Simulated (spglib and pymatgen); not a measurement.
# NdEuB12 in Fm-3m

```cif
data_B48Eu4Nd4
_chemical_formula_sum 'Nd4 Eu4 B48'
_space_group_name_H-M_alt 'Fm-3m'
_space_group_IT_number 225
_space_group_name_Hall '-F 4 2 3'
_cell_length_a 8.27966
_cell_length_b 8.27966
_cell_length_c 8.27966
_cell_angle_alpha 90.000
_cell_angle_beta 90.000
_cell_angle_gamma 90.000
loop_
_atom_site_label
_atom_site_type_symbol
_atom_site_symmetry_multiplicity
_atom_site_Wyckoff_symbol
_atom_site_fract_x
_atom_site_fract_y
_atom_site_fract_z
_atom_site_occupancy
Nd1 Nd 4 b 0.50000 0.50000 0.50000 1
Eu1 Eu 4 a 0.00000 0.00000 0.00000 1
B1 B 48 g 0.10025 0.25000 0.25000 1
```

Q: How many optical modes are there at Γ, of which symmetry, and which show in IR and Raman spectra?

A: Point group m-3m, 14 atoms in the primitive cell, 42 modes. Γ = A1g + Eg + 2T1g + 3T2g + A2u + Eu + 5T1u + 2T2u. Acoustic: T1u. IR active: 4T1u. Raman active: A1g + Eg + 3T2g. Silent: 2T1g + A2u + Eu + 2T2u. (Labels as in phonopy's character tables, standard setting.)

Structure: Materials Project mp-1220180, relaxed with DFT. (spglib and pymatgen; tolerance 0.01 Å.)
